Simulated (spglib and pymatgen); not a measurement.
## Sc2FeB2Ir5 in P4/mbm

Space group P4/mbm (No. 127); a = b = 9.3654 Å, c = 3.0443 Å, α = β = γ = 90.00°

```
atom  site  symmetry       x       y       z
----  ----  --------  ------  ------  ------
Sc      4g      m.2m  0.3237  0.1763  0.0000
Fe      2a     4/m..  0.0000  0.0000  0.0000
B       4g      m.2m  0.1247  0.3753  0.0000
Ir      2c      m.mm  0.0000  0.5000  0.5000
Ir      8j       m..  0.0696  0.2156  0.5000
```

Question: Do the factor-group analysis of the Γ-point phonons.

Answer: Point group 4/mmm, 20 atoms in the primitive cell, 60 modes. Γ = 4A1g + 4A2g + 4B1g + 4B2g + 4Eg + 2A1u + 5A2u + 4B1u + B2u + 12Eu. Acoustic: A2u + Eu. IR active: 4A2u + 11Eu. Raman active: 4A1g + 4B1g + 4B2g + 4Eg. Silent: 4A2g + 2A1u + 4B1u + B2u. (Labels as in phonopy's character tables, standard setting.)

The structure is the DFT-relaxed one (GGA, GGA+U or r2SCAN) of Materials Project entry mp-22425. Worked out with spglib and pymatgen to 0.01 Å.
